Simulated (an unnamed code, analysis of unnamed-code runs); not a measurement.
# Can an added hole hop between V atoms in VP2O7 (P2_1)?, part 3 of 3

Question: does an added hole stay on the V atom where it is started in VP2O7 (P2_1), and if so, how high is the barrier for a hop to another V site nearby? Model: a cell of 80 host atoms.

unnamed code; plane-wave PAW DFT, PBEsol+U; relaxation of all atoms of a supercell at fixed charge in a uniform background; PAW set soft_1.

So far. Step 3 (The hole on the first site): The largest changes of the moments are -0.80 μB on V7, 0.02 μB on O44 and 0.02 μB on O54. The largest part sits on the chosen site. Step 4 (The hole on the second site): The largest changes of the moments are -0.80 μB on V3, 0.02 μB on O58 and 0.02 μB on O28. The largest part sits on the chosen site.

### 5. Points on the line between the two structures

Level of this step: plane-wave PAW DFT, PBEsol+U; single point of a supercell at fixed charge in a uniform background; PAW set soft_1 (unnamed code).

All atoms move on the straight line between the two relaxed structures, 2.19 amu^1/2 Å long in mass-weighted terms. Each point starts from the state of the point before, once from either end, so that both localised states can be followed; the midpoint is also started with the carrier shared.

Contents of A.x0500/input.yaml:

```yaml
crystal:
  lattice:
    - [-6.69621876, 7.95125053, 6.60479662]
    - [2.93641329, -7.95125053, 6.65077796]
    - [6.69621876, 7.95125053, -6.60479662]
  atoms:
    - { symbol: V, position: [0.136749, 0.029014, 0.892945], spin: 1.0 }
    - { symbol: V, position: [0.137394, 0.529441, 0.393729], spin: 1.0 }
[... 12 atom lines left out ...]
    - { symbol: P, position: [0.664005, 0.44842, 0.603066] }
[... 12 atom lines left out ...]
    - { symbol: O, position: [0.597372, 0.972433, 0.207118] }
[... 22 atom lines left out ...]
    - { symbol: O, position: [0.703342, 0.301577, 0.543254] }
[... 7 atom lines left out ...]
    - { symbol: O, position: [0.747887, 0.420243, 0.344499] }
[... 3 atom lines left out ...]
    - { symbol: O, position: [0.579456, 0.398545, 0.458333] }
[... 13 atom lines left out ...]
    - { symbol: O, position: [0.492612, 0.19531, 0.14963] }
[... 2 atom lines left out ...]
    - { symbol: O, position: [0.992507, 0.696247, 0.151023] }
total_charge: 1
basis:
  ecutwfc: 420
  xc_grid: 2
hamiltonian:
  xc: pbesol
  hubbard:
    sites: [{ species: V, l: d, u_eff: 4.0 }]
    projectors: ortho-atomic
  pseudopotentials: { kind: paw, paw: { folder: soft_1 }, xc_functional: pbe }
kpoints:
  mp_grid: { grid: [1, 1, 1] }
magnetization:
  spin_polarized: true
  initial_magnetization: 7
  spin_locking: { lock_magnetization: hard }
scf:
  occupations: { method: fermi_dirac, width: 0.01 }
  max_iter: 120
  lower_state_search: "off"
output:
  forces: true
  eigenvalues: true
  eigenstates: { localisation: true }
  write_density: true
  write_potential: true
  volumetric_format: npy
checkpoint:
  read: "../A.x0375.run"
  write: "../A.x0500.run"
  compress: false
  write_wavefunctions: true
  write_every: 100000
```

Command:

```
$ dft run input.yaml --threads 32 --pin off --max-ram 84787MiB --backend cuda --events-out ev --progress --plain --runs-dir out --max-vram 78GiB
```

Numbers of over 12 decimals in the logs are rounded to 6 here.

Output:

```text
[...]
Warning: checkpoint.read: the run can stay near the saved state's solution: 80 site(s) moved relative to the saved geometry (max |Δs| = 2.247e-3 fractional); [...]
[...]
Crystal: 80 atoms, lattice volume = 1016.639 Å³
Basis set: ecut = 420 eV, 19829 PW (Γ), exchange–correlation on 180×150×180 points (8 copies of the dense FFT grid, shifted against one another)
Bands: 343, of which v1, the nominal top of the filled ones, is band 260 counted from 1 (259 counted from 0)
Symmetry: 1 space group operations
[...]
k-points: 1
[...]
Starting moments: Σ|m| = 7 μB on 7 of 80 sites; this step starts from the density that it was given
[...]
iter 1 solved again at ethr=4.91e-6 eV; its pass at ethr=3.10e-3 eV (dr2=2.55e-2 eV) is discarded
[...]
SCF iter   6: F=—  HF=-66346.969635 eV  |Δ(HF+E_count)|=   2.36e-4  Δρ=1.14e-4 (↑1.14e-4 ↓5.21e-5)  dr2=8.58e-5  dr2_m=4.15e-5  M=7.000 μB ∫|m|=8.845 μB  Hψ=1200
[...]
SCF iter  29: F=—  HF=-66346.977340 eV  |Δ(HF+E_count)|=   1.13e-7  Δρ=5.01e-6 (↑5.01e-6 ↓2.78e-6)  dr2=5.63e-7  dr2_m=3.82e-8  M=7.000 μB ∫|m|=8.883 μB  Hψ=1351
[...]
SCF iter  31: F=-66346.977341 eV  HF=-66346.977341 eV  |Δ(HF+E_count)|=   1.64e-7  Δρ=2.55e-6 (↑2.55e-6 ↓9.89e-7)  dr2=8.15e-8  dr2_m=1.50e-8  M=7.000 μB ∫|m|=8.882 μB  Hψ=5228
SCF 1 converged in 31 iterations: F = -66346.977341 eV  dr2 = 8.15e-8
[...]
SCF converged after 31 iterations
[...]
Magnetization: 7.0000 μB (263.0000 up, 256.0000 down)
Absolute magnetization: 8.9112 μB (∫|ρ↑−ρ↓|, with the PAW one-centre terms)
[...]
Per-site moments (μB) at R_I (Å): [(0.819037, 0.771449), (0.821682, 0.773708), (0.794218, 0.772718), [... 7 left out ...]
Free energy (F): -66346.977341 eV
[...]
Internal energy: -66346.977341 eV  (E = F + TS)
E sigma→0 (E₀):  -66346.977341 eV
Fermi energy:    3.980465 (↑ 3.980465, ↓ 3.885996) eV
[...]
--- Forces (eV/Å), atoms counted from 1 ---
  atom   1  V      0.01037967    -0.07933785     0.04708386
  atom   2  V     -0.01860801    -0.10414834     0.05066157
  atom   3  V     -0.17386500     0.31798135    -0.12114105
  [... 3 atoms left out ...]
  [... 74 more lines of this table ...]
  max |Σ_I F_I| component: 3.79e-5 eV/Å
--- Band table (eV) ---
[...]
Occupation matrices written to <dir>
```

Run time: 3.2 s. Hardware: 1 × NVIDIA GB200 with 32 threads of Arm Neoverse V2, shared host; peak memory 1.3 GiB.

In the SCF lines HF is the Harris–Foulkes energy and dr2 the Hartree energy of the density residual, in eV; the loop may stop once dr2 is under the threshold and the program's other checks hold. Hψ counts applications of the Hamiltonian.

From eigenstates.tsv, first k-point; energies on the run's zero. The participation number counts the atoms that a state is spread over, of 80; bands count from 0.

| spin | band | energy (eV) | occupation | participation | largest share on | share |
| --- | --- | --- | --- | --- | --- | --- |
| down | 250 | 2.861 | 1.00 | 32.8 | O58 | 0.06 |
| down | 251 | 2.970 | 1.00 | 14.3 | O61 | 0.13 |
| down | 252 | 3.069 | 1.00 | 14.2 | O71 | 0.15 |
| down | 253 | 3.113 | 1.00 | 24.2 | O43 | 0.09 |
| down | 254 | 3.143 | 1.00 | 28.3 | O43 | 0.06 |
| down | 255 | 3.254 | 1.00 | 13.2 | O74 | 0.15 |
| down | 256 | 4.519 | 0.00 | 1.8 | V7 | 0.74 |
| down | 257 | 4.554 | 0.00 | 2.0 | V7 | 0.71 |
| down | 258 | 4.592 | 0.00 | 2.0 | V7 | 0.70 |
| down | 259 | 5.945 | 0.00 | 3.2 | V8 | 0.54 |
| down | 260 | 6.031 | 0.00 | 3.3 | V8 | 0.50 |
| up | 257 | 3.201 | 1.00 | 38.4 | V8 | 0.07 |
| up | 258 | 3.293 | 1.00 | 27.7 | V1 | 0.10 |
| up | 259 | 3.348 | 1.00 | 16.5 | V4 | 0.19 |
| up | 260 | 3.366 | 1.00 | 14.2 | V5 | 0.22 |
| up | 261 | 3.515 | 1.00 | 15.8 | V6 | 0.18 |
| up | 262 | 3.718 | 1.00 | 5.4 | V3 | 0.38 |
| up | 263 | 4.243 | 0.00 | 2.1 | V7 | 0.69 |
| up | 264 | 4.336 | 0.00 | 2.2 | V7 | 0.66 |
| up | 265 | 4.387 | 0.00 | 2.2 | V7 | 0.66 |
| up | 266 | 5.171 | 0.00 | 4.1 | V8 | 0.46 |
| up | 267 | 5.238 | 0.00 | 5.0 | V2 | 0.35 |

Under PBEsol+U (4 eV) at the zone centre alone, the highest filled state is spin up, spread over 5 of 80 atoms, and the lowest empty one, 0.53 eV above it, is spin up, spread over 2 of 80 atoms.

Free energies from the first end:

| started from | fraction | energy (eV) | moment change on V7 (μB) | on V3 (μB) |
| --- | --- | --- | --- | --- |
| first site | 0 | 0.000 | -0.80 | 0.00 |
| first site | 0.125 | 0.017 | -0.79 | -0.01 |
| first site | 0.25 | 0.068 | -0.78 | -0.01 |
| first site | 0.375 | 0.150 | -0.76 | -0.02 |
| first site | 0.5 | 0.262 | -0.73 | -0.03 |
| first site | 0.625 | 0.146 | -0.02 | -0.77 |
| second site | 0.875 | 0.017 | -0.01 | -0.79 |
| second site | 0.75 | 0.066 | -0.02 | -0.78 |
| second site | 0.625 | 0.146 | -0.02 | -0.77 |
| second site | 0.5 | 0.254 | -0.03 | -0.73 |
| second site | 0.375 | 0.150 | -0.76 | -0.02 |
| shared | 0.5 | 0.262 | -0.73 | -0.03 |
| second site | 1 | 0.000 | -0.01 | -0.80 |

### 6. What came out

```yaml
barrier_forward: 0.25 eV
barrier_backward: 0.25 eV
distance_of_the_two_sites_without_the_carrier: 5.13 Å
carrier_at_the_midpoint: on one site
```

On this line the hole must cross 0.25 eV to hop 5.13 Å; both ends have the same energy within 0.005 eV. At the midpoint the lowest state found keeps the carrier on one site. With an assumed attempt frequency of 1e13 per second the rate at 300 K would be 5e+08 per second for this barrier, if every crossing succeeded. A straight line need not be the lowest path, so the true barrier at this U can be lower, or higher if the ends can still break their symmetry; the top can also fall between the computed points, which would raise it. The second site lies about half a repeat away: the first meets it and its image at 5.13 and 5.66 Å, so the cell models a chain, and nothing is concluded on the coupling of a single pair. A shorter hop, 4.82 Å to V8, was not computed. No run compares the localised hole with one spread in the band, so its binding is unknown and the barrier may exceed it. The magnetic order was assumed and need not be the ground state. The total moment is locked, so a carrier of the other spin direction was not tried. The program's search for lower electronic states was switched off in all runs, so that each state is followed; none is shown to be the lowest at its structure. No image-charge correction is applied; it nearly cancels along the line while the charge stays localised. What this leaves open: sampling at the zone centre alone can move energies of charged and open-shell states by tenths of an eV or more in cells of this size; gap and trapping depend on the U chosen (V d 4.0 eV).

[Logs are printed without paths, hosts, clocks, repeated set-up lines and the standing remarks that a program may print on its own settings, such as how far it seeks lower states.]

[Hosts, paths, dates, database ids (printed as entryN), source tags and the programs' standing remarks are cut or masked in the printed files.]
